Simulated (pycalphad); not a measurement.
Computed with pycalphad from the COST 507 light-alloy database (1999), at 1 atm. The data set is of 1999 and partly superseded. Phase fractions are per mole of atoms. Diffusion is slow at the low end, where real alloys seldom reach equilibrium.

**Question.** Give the equilibrium state of Al-1.68Cu-0.38Li (at.%) at 675 K.

**Answer.** fcc, fraction 0.968, with 0.65 Cu, 0.39 Li at.%; ALCU_THETA, fraction 0.032, with 32.8 Cu, no Li at.%.

**Question.** Give the equilibrium state of Al-1.68Cu-0.38Li (at.%) at 425 K.

**Answer.** fcc, fraction 0.948, with 0.02 Cu, 0.02 Li at.%; ALCULI_TB, fraction 0.045, with 32.0 Cu, 8.0 Li at.%; ALCU_THETA, fraction 0.007, with 33.3 Cu, no Li at.%.

Database names, with the compositions (at.%) that they take in these runs: ALCU_THETA: Al 67 Cu 32; ALCULI_TB: Al 60 Cu 32 Li 8. An entry "none" or "no" means that the model of the phase leaves that element out.
